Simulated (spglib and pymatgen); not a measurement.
## CoAuO₂ in P6₃/mmc

Space group P6₃/mmc (No. 194); a = b = 2.8846 Å, c = 12.1725 Å, α = β = 90.00°, γ = 120.00°

```
atom  site  symmetry       x       y       z
----  ----  --------  ------  ------  ------
Co      2a      -3m.  0.0000  0.0000  0.0000
Au      2c      -6m2  0.3333  0.6667  0.2500
O       4f       3m.  0.3333  0.6667  0.0781
```

The cell is strained by +2 % along [001]; perpendicular directions and fractional coordinates are kept.

**Question.** Give the symmetry of the changed crystal and its independent sites.

**Answer.** Hexagonal, point group 6/mmm (order 24, from 24), Pearson symbol hP8. (No energy is implied.) Sites in one of the equivalent settings:

Space group P6₃/mmc (No. 194); a = b = 2.885 Å, c = 12.416 Å, α = β = 90.00°, γ = 120.00°

| atom | site | symmetry | x | y | z |
|---|---|---|---|---|---|
| Co | 2a | -3m. | 0.0000 | 0.0000 | 0.0000 |
| Au | 2c | -6m2 | 0.3333 | 0.6667 | 0.2500 |
| O | 4f | 3m. | 0.3333 | 0.6667 | 0.0781 |

Coordinates from mp-997158 of the Materials Project (computed, not measured). (spglib and pymatgen; tolerance 0.01 Å.)
